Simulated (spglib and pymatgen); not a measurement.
Space group P4/mmm (No. 123); a = 3.983 Å, b = 3.983 Å, c = 7.043 Å, α = 90.00°, β = 90.00°, γ = 90.00°

| atom | site | symmetry | x | y | z |
|---|---|---|---|---|---|
| Si | 1b | 4/mmm | 0.0000 | 0.0000 | 0.5000 |
| Sn | 1c | 4/mmm | 0.5000 | 0.5000 | 0.0000 |
| Pt | 4i | 2mm. | 0.0000 | 0.5000 | 0.2955 |
| Pt | 1a | 4/mmm | 0.0000 | 0.0000 | 0.0000 |

Task: Generate every atomic position in the conventional cell.

Result: 7 atoms, in fractional coordinates:

```
atom       x       y       z
----  ------  ------  ------
Si    0.0000  0.0000  0.5000
Sn    0.5000  0.5000  0.0000
Pt    0.0000  0.5000  0.2955
Pt    0.0000  0.5000  0.7045
Pt    0.5000  0.0000  0.2955
Pt    0.5000  0.0000  0.7045
Pt    0.0000  0.0000  0.0000
```

Structure: Materials Project mp-1025324, relaxed with DFT. Analysis: spglib and pymatgen, 0.01 Å.
